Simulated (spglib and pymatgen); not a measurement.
Cu in P6₃/mmc

Space group P6₃/mmc (No. 194); a = b = 2.5341 Å, c = 4.1126 Å, α = β = 90.00°, γ = 120.00°

```
atom  site  symmetry       x       y       z
----  ----  --------  ------  ------  ------
Cu      2c      -6m2  0.3333  0.6667  0.2500
```

Problem. List all atoms of the conventional cell.

Solution. 2 atoms, in fractional coordinates:

```csv
atom,x,y,z
Cu,0.3333,0.6667,0.2500
Cu,0.6667,0.3333,0.7500
```

Structure: Materials Project mp-989782, relaxed with DFT. Worked out with spglib and pymatgen to 0.01 Å.
